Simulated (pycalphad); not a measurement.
Computed with pycalphad from the COST 507 light-alloy database (1999), at 1 atm. These are 1990s assessments: newer ones move some temperatures and phases. Kinetics are ignored, which matters at the lower temperatures.

Q: How does the equilibrium phase assembly of Mg-14.61Zn-1.434Cu (wt.%) change on cooling from 777 °C to 77 °C?

A: 
```json
[
 {"T (°C)": "595.4", "phases above": "LIQUID", "phases below": "HCP_A3 + LIQUID"},
 {"T (°C)": "414.8", "phases above": "HCP_A3 + LIQUID", "phases below": "HCP_A3 + LAVES_C15 + LIQUID"},
 {"T (°C)": "405.0", "phases above": "HCP_A3 + LAVES_C15 + LIQUID", "phases below": "HCP_A3 + LAVES_C36 + LIQUID"},
 {"T (°C)": "368.6", "phases above": "HCP_A3 + LAVES_C36 + LIQUID", "phases below": "HCP_A3 + LAVES_C36 + MGZN"},
 {"T (°C)": "272.4", "phases above": "HCP_A3 + LAVES_C36 + MGZN", "phases below": "HCP_A3 + MGZN"}
]
```
Changes were sought between steps of 20 K, so a narrower field can be missed.

Database names, with the compositions (at.%) that they take in these runs: LAVES_C36: Zn 51-54 Mg 33 Cu 12-16; MGZN: Mg 48 Zn 46 Cu 5. HCP_A3 is hcp.
